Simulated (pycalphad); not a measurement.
CALPHAD calculation (pycalphad, COST 507 light-alloy database (1999)), 1 atm. These are 1990s assessments: newer ones move some temperatures and phases. Amounts are mole fractions of atoms. Diffusion is slow at the low end, where real alloys seldom reach equilibrium.

### Question
Give the equilibrium state of W-1.007Al (wt.%) at 2650 K.

### Answer
```
T = 2650.00 K, P = 101325 Pa, N = 1 mol of atoms
G = -180189 J/mol, H = 69966 J/mol, S = 94.40 J/(mol K)  (SER reference)
chemical potentials (J/mol): W -178902, Al -198759
phase             fraction       x(W)      x(Al)
BCC_A2              0.9850     0.9442     0.0558
LIQUID              0.0150     0.3450     0.6550
```

### Question
Give the equilibrium state of W-1.007Al (wt.%) at 850 K.

### Answer
BCC_A2, fraction 0.994, with 0.94 Al wt.%; AL4W, fraction 0.006, with 37.0 Al wt.%.

Database names, with the compositions (at.%) that they take in these runs: AL4W: Al 80 W 20. BCC_A2 is bcc.
